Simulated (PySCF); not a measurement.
Gas-phase reaction: SnH2 + 2 I2 = SnI4 + 2 H

Method: PySCF energies (xtb for GFN2) plus ideal-gas RRHO corrections (1 bar). † marks an energy on the PBE0/def2-TZVP geometry and frequencies; other levels use their own. MP2 freezes the core. Open shells (unrestricted): H (multiplicity 2); the rest are closed-shell singlets. GFN2 has no spin-polarisation term. B3LYP is the form with VWN-RPA correlation. I, Sn: scalar-relativistic def2 core potential, no spin-orbit coupling. SnH2: computed as isolated molecules; such fragments, hydroxides, amides, oligomers or adducts are transient or little studied in the gas. MP2 isn't extrapolated to the basis-set limit; its ΔH°(298 K) is -150.4 kJ in def2-SVP and -130.1 kJ in def2-TZVPP. The harmonic model lacks anharmonicity and excited electronic states, which grow with temperature; levels with a mode under 35 cm⁻¹ are left out. Soft modes under 120 cm⁻¹ make the harmonic entropy rough for SnI4.

ΔH° and ΔS° at 298 K: B3LYP/def2-TZVP† 8 kJ, -72 J/K; BLYP/def2-TZVP† 30 kJ, -72 J/K; GFN2-xTB 155 kJ, -65 J/K; MP2/def2-SVP† -150 kJ, -72 J/K; PBE/def2-SVP -54 kJ, -71 J/K; PBE0/def2-SVP† -77 kJ, -72 J/K.

With the heat capacities included, give log10 K (1 bar) at 600, 1400, 1600, 1800, 2500 K from B3LYP/def2-TZVP†, BLYP/def2-TZVP†, GFN2-xTB, MP2/def2-SVP†, PBE/def2-SVP, PBE0/def2-SVP†.


```tsv
T (K)	B3LYP/def2-TZVP†	BLYP/def2-TZVP†	GFN2-xTB	MP2/def2-SVP†	PBE/def2-SVP	PBE0/def2-SVP†
600	-4.1	-6.0	-16.5	9.7	1.4	3.2
1400	-2.8	-3.7	-8.0	3.1	-0.4	0.3
1600	-2.6	-3.4	-7.1	2.5	-0.5	0.1
1800	-2.5	-3.1	-6.4	2.1	-0.6	0.0
2500	-2.1	-2.5	-4.8	1.2	-0.7	-0.3
```
